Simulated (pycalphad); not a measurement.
Computed with pycalphad from the COST 507 light-alloy database (1999), at 1 atm. These are 1990s assessments: newer ones move some temperatures and phases. Diffusion is slow at the low end, where real alloys seldom reach equilibrium.

Molar enthalpy of Al-1.586Ti (wt.%) in equilibrium (SER reference):

```csv
T (K),H (kJ/mol),phases
1850,57.12,liquid
1750,53.93,liquid
1650,50.75,liquid
1550,47.56,liquid
1450,44.38,liquid
1350,41.20,liquid
1250,38.02,liquid
1200,36.43,liquid
1150,34.58,liquid + AL3M_D022
1050,31.08,liquid + AL3M_D022
950,27.75,liquid + AL3M_D022
900,15.93,fcc + AL3M_D022
850,14.25,fcc + AL3M_D022
750,11.08,fcc + AL3M_D022
650,8.10,fcc + AL3M_D022
550,5.27,fcc + AL3M_D022
```

Cooling from 1200 K to 900 K, across the freezing range, releases 20.5 kJ/mol, or 755 J/g. The slope is 32 J/(mol K) in the liquid and 34 J/(mol K) just below the solidus, where it includes any heat of precipitation. Liquidus 1198 K, solidus 938 K. Changes were sought between steps of 50 K, so a narrower field can be missed.

Database names, with the compositions (at.%) that they take in these runs: AL3M_D022: Al 75 Ti 25.
